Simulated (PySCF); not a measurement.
Gas-phase reaction: GaH3.NH3 + GaNH2 ⇌ 2 GaH3 + 2 NH

Energies from PySCF (xtb for GFN2), thermal terms from the rigid-rotor harmonic-oscillator model, ideal gas at 1 bar. † marks an energy on the PBE0/def2-TZVP geometry and frequencies; other levels use their own. MP2 freezes the core. Open shells (unrestricted): NH (multiplicity 3); the rest are closed-shell singlets. GFN2 has no spin-polarisation term. Ga: all electrons, no relativistic terms. Adducts (GaH3.NH3) have no counterpoise correction, and HF, PBE, BLYP, B3LYP and PBE0 lack dispersion. GaH3.NH3, GaNH2, GaH3: computed as isolated molecules; such fragments, hydroxides, amides, oligomers or adducts are transient or little studied in the gas. MP2 isn't extrapolated to the basis-set limit.

```tsv
level	ΔH°(298 K), kJ
GFN2-xTB	(withheld)
HF/def2-TZVP†	(withheld)
M06-2X/def2-TZVP†	906
MP2/def2-TZVPP†	913
PBE0/def2-QZVP†	876
ωB97X-V/def2-TZVP†	(withheld)
```

Problem. Some entries are withheld; supply them.

Solution. 
- GFN2-xTB, ΔH°(298 K), kJ: 1344
- HF/def2-TZVP†, ΔH°(298 K), kJ: 512
- ωB97X-V/def2-TZVP†, ΔH°(298 K), kJ: 873
